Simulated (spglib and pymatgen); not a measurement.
Film: SrHfN2, R-3m, hexagonal axes (No. 166), a = b = 3.3567 Å, c = 17.7661 Å, α = β = 90.00°, γ = 120.00°.

Substrate: MgO, Fm-3m (No. 225), a = b = c = 4.1940 Å, α = β = γ = 90.00°; face (111).

Q: Find a small coincidence cell for low-index faces of SrHfN2 on MgO (111), and its misfit.

A: One answer among several that fit: lattice matching after Zur and McGill, cells up to 250 Å², about 3 % in length and 1 % in angle, strain as put on the film; geometry alone, chemistry at the interface ignored.

```
film face  film meshes  substrate meshes  area (Å²)  side 1 (Å)  side 2 (Å)  angle (°)  strain 1 (%)  strain 2 (%)
---------  -----------  ----------------  ---------  ----------  ----------  ---------  ------------  ------------
(001)                3                 4       30.5        5.93        5.93       60.0          +2.0          +2.0
(100)                3                24      182.8       10.27       17.79       90.0          +2.0          +0.2
(110)                6                28      213.3        5.93       35.96       90.0          +2.0          +1.2
(012)                8                21      159.9        8.90       18.04       85.3          -2.9          -1.5
```

MgO: Structure: Materials Project mp-1265, relaxed with DFT.

The structure is the DFT-relaxed one (GGA, GGA+U or r2SCAN) of Materials Project entry mp-9383. By spglib and pymatgen, symprec 0.01 Å.
